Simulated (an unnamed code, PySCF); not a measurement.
C2H2BFO2, SMILES O=C1COB1F. Atoms are numbered in the order given.

```xyz
8

O      1.2052     1.7020     0.0000
C      0.3887     0.8277     0.0000
C     -1.1658     0.8323     0.0000
O     -1.1945    -0.6328     0.0000
B      0.1579    -0.7850     0.0000
F      0.8196    -1.9151     0.0000
H     -1.6395     1.2426    -0.9059
H     -1.6395     1.2426     0.9059
```

Coordinates come from a B3LYP-D3(BJ)/def2-SVP optimisation. This is a generated structure with no PubChem entry under its InChIKey; it may be hypothetical.

Two levels are set side by side: PBE-D3(BJ)/def2-SVP (unnamed code) and B3LYP-D3(BJ)/def2-SVP (unnamed code). Each level has its own optimised geometry; the coordinates shown are those of the second. Frequencies come from the Hessian of PySCF at each geometry. Differences are taken from unrounded values.

```csv
quantity,B3LYP-D3(BJ)
mean bond length (Å),1.340
bond O1–C2 (Å),1.196
bond C2–C3 (Å),1.555
bond C2–B5 (Å),1.629
bond C3–O4 (Å),1.465
bond O4–B5 (Å),1.361
bond B5–F6 (Å),1.310
bond C3–H7 (Å),1.102
bond C3–H8 (Å),1.102
highest harmonic wavenumber (cm⁻¹),3133
mean harmonic wavenumber (cm⁻¹),1157
zero-point energy (kcal/mol),29.78
```

### Question
What does PBE-D3(BJ) give, and how far is it from B3LYP-D3(BJ)? (The exact figures need the calculation; the answer reports its results.)

### Answer

```tsv
quantity	PBE-D3(BJ)	PBE-D3(BJ) minus B3LYP-D3(BJ)
mean bond length (Å)	1.348	0.008
bond O1–C2 (Å)	1.206	0.010
bond C2–C3 (Å)	1.559	0.005
bond C2–B5 (Å)	1.633	0.004
bond C3–O4 (Å)	1.471	0.006
bond O4–B5 (Å)	1.374	0.013
bond B5–F6 (Å)	1.319	0.009
bond C3–H7 (Å)	1.110	0.009
bond C3–H8 (Å)	1.110	0.009
highest harmonic wavenumber (cm⁻¹)	3062	-71
mean harmonic wavenumber (cm⁻¹)	1121	-37
zero-point energy (kcal/mol)	28.84	-0.94
```

Exact exchange shortens and stiffens bonds; PBE has none. Differences between two approximate levels are no errors against the true value.
